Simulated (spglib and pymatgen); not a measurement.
```cif
data_La4Rh6Sn10
_chemical_formula_sum 'La4 Sn10 Rh6'
_space_group_name_H-M_alt 'P 1'
_space_group_IT_number 1
_cell_length_a 9.05927
_cell_length_b 9.05927
_cell_length_c 9.05927
_cell_angle_alpha 105.655
_cell_angle_beta 89.062
_cell_angle_gamma 138.290
loop_
_space_group_symop_operation_xyz
  'x, y, z'
loop_
_atom_site_label
_atom_site_type_symbol
_atom_site_fract_x
_atom_site_fract_y
_atom_site_fract_z
_atom_site_occupancy
La1 La 0.14222 0.77098 0.91320 1
La2 La 0.85778 0.22902 0.08680 1
La3 La 0.35778 0.27098 0.62876 1
La4 La 0.64222 0.72902 0.37124 1
Sn1 Sn 0.91108 0.66450 0.57558 1
Sn2 Sn 0.08892 0.33550 0.42442 1
Sn3 Sn 0.58892 0.16450 0.75342 1
Sn4 Sn 0.41108 0.83550 0.24658 1
Sn5 Sn 0.25000 0.25000 0.00000 1
Sn6 Sn 0.75000 0.75000 0.00000 1
Sn7 Sn 0.97424 0.25000 0.72424 1
Sn8 Sn 0.02576 0.75000 0.27576 1
Sn9 Sn 0.52576 0.25000 0.27576 1
Sn10 Sn 0.47424 0.75000 0.72424 1
Rh1 Rh 0.14014 0.10753 0.24767 1
Rh2 Rh 0.85986 0.89247 0.75233 1
Rh3 Rh 0.35986 0.60753 0.96739 1
Rh4 Rh 0.64014 0.39247 0.03261 1
Rh5 Rh 0.25000 0.75000 0.50000 1
Rh6 Rh 0.75000 0.25000 0.50000 1
```

Problem. Find the space group, the conventional cell and the occupied Wyckoff positions.

Solution. Orthorhombic, point group mmm, Pearson symbol oI40; the primitive cell holds 20 atoms. Sites, in one of the equivalent choices of origin:

Space group Ibam (No. 72); a = 10.9475 Å, b = 12.9162 Å, c = 6.4502 Å, α = β = γ = 90.00°

| atom | site | symmetry | x | y | z |
|---|---|---|---|---|---|
| La | 8j | ..m | 0.2290 | 0.1422 | 0.0000 |
| Sn | 8j | ..m | 0.1645 | 0.4111 | 0.0000 |
| Sn | 4a | 222 | 0.0000 | 0.0000 | 0.2500 |
| Sn | 8g | .2. | 0.0000 | 0.2758 | 0.2500 |
| Rh | 8j | ..m | 0.1075 | 0.1401 | 0.5000 |
| Rh | 4b | 222 | 0.0000 | 0.5000 | 0.2500 |

Coordinates from mp-30755 of the Materials Project (computed, not measured). Analysis: spglib and pymatgen, 0.01 Å.
